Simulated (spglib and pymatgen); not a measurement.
Space group Pnma (No. 62); a = 5.8568 Å, b = 7.4778 Å, c = 5.3121 Å, α = β = γ = 90.00°

| atom | site | symmetry | x | y | z |
|---|---|---|---|---|---|
| Ho | 4c | .m. | 0.0829 | 0.2500 | 0.9807 |
| Mn | 4b | -1 | 0.0000 | 0.0000 | 0.5000 |
| O | 8d | 1 | 0.1738 | 0.5577 | 0.1999 |
| O | 4c | .m. | 0.4561 | 0.2500 | 0.1216 |

**Question.** List all atoms of the conventional cell.

**Answer.** 20 atoms, in fractional coordinates:

```tsv
atom	x	y	z
Ho	0.0829	0.2500	0.9807
Ho	0.4171	0.7500	0.4807
Ho	0.5829	0.2500	0.5193
Ho	0.9171	0.7500	0.0193
Mn	0.0000	0.0000	0.5000
Mn	0.0000	0.5000	0.5000
Mn	0.5000	0.0000	0.0000
Mn	0.5000	0.5000	0.0000
O	0.1738	0.5577	0.1999
O	0.1738	0.9423	0.1999
O	0.3262	0.0577	0.6999
O	0.3262	0.4423	0.6999
O	0.6738	0.5577	0.3001
O	0.6738	0.9423	0.3001
O	0.8262	0.0577	0.8001
O	0.8262	0.4423	0.8001
O	0.0439	0.7500	0.6216
O	0.4561	0.2500	0.1216
O	0.5439	0.7500	0.8784
O	0.9561	0.2500	0.3784
```

Structure: Materials Project mp-22081, relaxed with DFT. (spglib and pymatgen; tolerance 0.01 Å.)
